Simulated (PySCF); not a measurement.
Gas-phase reaction: 2 GeF3 + 6 Cl = 2 GeCl3 + 3 F2

Energies from PySCF, thermal terms from the rigid-rotor harmonic-oscillator model, ideal gas at 1 bar. † marks an energy on the PBE0/def2-TZVP geometry and frequencies; other levels use their own. MP2 freezes the core. Open shells (unrestricted): GeF3 (multiplicity 2), Cl (multiplicity 2, electronic degeneracy 6), GeCl3 (multiplicity 2); the rest are closed-shell singlets. Spin-orbit splitting is ignored; it lowers the true energy and changes the entropy of Cl. B3LYP is the form with VWN-RPA correlation. Ge: all electrons, no relativistic terms. GeF3, GeCl3: computed as isolated molecules; such fragments, hydroxides, amides, oligomers or adducts are transient or little studied in the gas. MP2 isn't extrapolated to the basis-set limit; its ΔH°(298 K) is 424.3 kJ in def2-SVP and 323.1 kJ in def2-TZVPP. The harmonic model lacks anharmonicity and excited electronic states, which grow with temperature; levels with a mode under 35 cm⁻¹ are left out.

ΔH° and ΔS° at 298 K: B3LYP/def2-TZVP† 304 kJ, -331 J/K; BLYP/def2-TZVP† 238 kJ, -331 J/K; MP2/def2-SVP† 424 kJ, -331 J/K; PBE0/def2-QZVP† 247 kJ, -331 J/K; PBE0/def2-SVP† 208 kJ, -331 J/K; PBE0/def2-TZVP 226 kJ, -331 J/K.

Question: With the heat capacities included, give log10 K (1 bar) at 600, 800, 1400, 1600, 2000 K from B3LYP/def2-TZVP†, BLYP/def2-TZVP†, MP2/def2-SVP†, PBE0/def2-QZVP†, PBE0/def2-SVP†, PBE0/def2-TZVP.

Answer: 
```
T (K)  B3LYP/def2-TZVP†  BLYP/def2-TZVP†  MP2/def2-SVP†  PBE0/def2-QZVP†  PBE0/def2-SVP†  PBE0/def2-TZVP
-----  ----------------  ---------------  -------------  ---------------  --------------  --------------
600               -44.0            -38.2          -54.4            -39.0           -35.5           -37.1
800               -37.5            -33.1          -45.3            -33.8           -31.1           -32.3
1400              -29.3            -26.8          -33.7            -27.1           -25.6           -26.3
1600              -27.9            -25.8          -31.8            -26.1           -24.8           -25.4
2000              -26.1            -24.3          -29.2            -24.6           -23.5           -24.0
```
